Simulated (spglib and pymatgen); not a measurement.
## Na$_{7}$Al$_{3}$O$_{8}$ in P-1

```cif
data_Al6Na14O16
_chemical_formula_sum 'Na14 Al6 O16'
_space_group_name_H-M_alt 'P-1'
_space_group_IT_number 2
_space_group_name_Hall '-P 1'
_cell_length_a 5.82291
_cell_length_b 7.91312
_cell_length_c 11.25339
_cell_angle_alpha 69.429
_cell_angle_beta 89.732
_cell_angle_gamma 70.980
loop_
_atom_site_label
_atom_site_type_symbol
_atom_site_symmetry_multiplicity
_atom_site_Wyckoff_symbol
_atom_site_fract_x
_atom_site_fract_y
_atom_site_fract_z
_atom_site_occupancy
Na1 Na 2 i 0.14820 0.09870 0.66820 1
Na2 Na 2 i 0.27520 0.48200 0.44830 1
Na3 Na 2 i 0.54990 0.69280 0.23920 1
Na4 Na 2 i 0.62390 0.08950 0.55580 1
Na5 Na 2 i 0.47160 0.29150 0.27150 1
Na6 Na 2 i 0.74360 0.49020 0.05630 1
Na7 Na 2 i 0.65700 0.09860 0.04990 1
Al1 Al 2 i 0.16600 0.09540 0.15880 1
Al2 Al 2 i 0.04300 0.67590 0.64490 1
Al3 Al 2 i 0.06750 0.69960 0.13610 1
O1 O 2 i 0.15740 0.23440 0.99450 1
O2 O 2 i 0.36080 0.59300 0.10480 1
O3 O 2 i 0.02260 0.44170 0.72620 1
O4 O 2 i 0.94800 0.21670 0.23950 1
O5 O 2 i 0.67660 0.36790 0.41790 1
O6 O 2 i 0.06780 0.90540 0.16280 1
O7 O 2 i 0.22140 0.19820 0.46490 1
O8 O 2 i 0.46600 0.00930 0.23150 1
```

Do the factor-group analysis of the Γ-point phonons.

Point group -1, 36 atoms in the primitive cell, 108 modes. Γ = 54Ag + 54Au. Acoustic: 3Au. IR active: 51Au. Raman active: 54Ag. Silent: none. (Labels as in phonopy's character tables, standard setting.)

Structure: Materials Project mp-556168, relaxed with DFT. Analysis: spglib and pymatgen, 0.01 Å.
